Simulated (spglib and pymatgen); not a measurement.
Space group P6₃/mmc (No. 194); a = 5.0265 Å, b = 5.0265 Å, c = 8.1184 Å, α = 90.00°, β = 90.00°, γ = 120.00°

| atom | site | symmetry | x | y | z |
|---|---|---|---|---|---|
| Ti | 4f | 3m. | 0.3333 | 0.6667 | 0.0654 |
| Zn | 2a | -3m. | 0.0000 | 0.0000 | 0.0000 |
| Zn | 6h | mm2 | 0.3427 | 0.1713 | 0.2500 |

The cell is strained by +3 % along [100]; perpendicular directions and fractional coordinates are kept.

What space group results, and how do the sites split?

Orthorhombic, point group mmm (order 8, from 24), Pearson symbol oS24. Geometry alone; nothing is said of energy. Sites in one of the equivalent settings:

Space group Cmcm (No. 63); a = 5.1773 Å, b = 8.7061 Å, c = 8.1184 Å, α = β = γ = 90.00°

```json
[
 {"atom": "Ti", "site": "8f", "symmetry": "m..", "x": "0.0000", "y": "0.3333", "z": "0.0654"},
 {"atom": "Zn", "site": "4a", "symmetry": "2/m..", "x": "0.0000", "y": "0.0000", "z": "0.0000"},
 {"atom": "Zn", "site": "4c", "symmetry": "m2m", "x": "0.0000", "y": "0.1713", "z": "0.7500"},
 {"atom": "Zn", "site": "8g", "symmetry": "..m", "x": "0.2570", "y": "0.0857", "z": "0.2500"}
]
```

Structure: Materials Project mp-30882, relaxed with DFT. By spglib and pymatgen, symprec 0.01 Å.
